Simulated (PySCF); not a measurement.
Gas-phase reaction: Ge₃H₈ + 4 OH ⇌ Ge(OH)₄ + 2 GeH₄

Energies from PySCF, thermal terms from the rigid-rotor harmonic-oscillator model, ideal gas at 1 bar. † marks an energy on the PBE0/def2-TZVP geometry and frequencies. MP2 freezes the core. Open shells (unrestricted): OH (multiplicity 2, electronic degeneracy 4); the rest are closed-shell singlets. Spin-orbit splitting is ignored; it lowers the true energy and changes the entropy of OH. B3LYP is the form with VWN-RPA correlation. Ge: all electrons, no relativistic terms. Ge(OH)₄: computed as isolated molecules; such fragments, hydroxides, amides, oligomers or adducts are transient or little studied in the gas. MP2 isn't extrapolated to the basis-set limit; its ΔH°(298 K) is -1234.3 kJ in def2-SVP and -1286.6 kJ in def2-TZVPP. The harmonic model lacks anharmonicity and excited electronic states, which grow with temperature; levels with a mode under 35 cm⁻¹ are left out. Internal rotation in Ge₃H₈, Ge(OH)₄ is treated as a harmonic vibration of one conformer, which makes the entropy rough.

ΔH° and ΔS° at 298 K: B3LYP/def2-TZVP† -1143 kJ, -336 J/K; BLYP/def2-TZVP† -1153 kJ, -336 J/K; M06-2X/def2-TZVP† -1263 kJ, -336 J/K; MP2/def2-TZVPP† -1287 kJ, -336 J/K; ωB97X-V/def2-TZVP† -1186 kJ, -336 J/K.

Problem. With the heat capacities included, give log10 K (1 bar) at 600, 800, 1200, 1400, 1600 K from B3LYP/def2-TZVP†, BLYP/def2-TZVP†, M06-2X/def2-TZVP†, MP2/def2-TZVPP†, ωB97X-V/def2-TZVP†.

Solution. 
```tsv
T (K)	B3LYP/def2-TZVP†	BLYP/def2-TZVP†	M06-2X/def2-TZVP†	MP2/def2-TZVPP†	ωB97X-V/def2-TZVP†
600	81.7	82.6	92.2	94.2	85.5
800	56.7	57.4	64.6	66.1	59.6
1200	31.8	32.2	37.0	38.0	33.7
1400	24.7	25.0	29.1	30.0	26.3
1600	19.3	19.7	23.2	24.0	20.7
```
